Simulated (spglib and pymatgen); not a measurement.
A powder of VMoO₅ is tetragonal.

Simulated powder pattern, Co Kα, λ = 1.79026 Å (kinematic, ideal powder, no thermal factors, no anomalous dispersion; the 18 strongest lines at most, above 1 %, up to 2θ = 90°):

```
2θ (°)  I/Imax (%)
------  ----------
22.17           16
24.61           17
29.29           22
31.55           93
33.36          100
40.42           17
45.23           18
52.16          7.5
54.79          5.9
55.76           20
57.35           40
65.88           15
70.07          7.6
74.51           25
74.88           16
75.88          8.7
80.21          5.0
88.02          9.1
```

Index the lines and give the lattice centring and cell parameters.

Centring P, a = 6.585 Å, b = 6.585 Å, c = 4.200 Å, α = 90.00°, β = 90.00°, γ = 90.00°. Lines: 22.17° (110), 24.61° (001), 29.29° (101), 31.55° (200), 33.36° (111), 40.42° (201), 45.23° (220), 52.16° (221), 54.79° (301), 55.76° (112), 57.35° (131)+(311), 65.88° (400), 70.07° (222), 74.51° (312)+(132), 74.88° (240)+(420), 75.88° (331), 80.21° (241)+(421), 88.02° (203). The structure behind the pattern has space group P4/n, origin choice 1 (No. 85); the lines alone need not fix it.

Coordinates from mp-22006 of the Materials Project (computed, not measured). (spglib and pymatgen; tolerance 0.01 Å.)
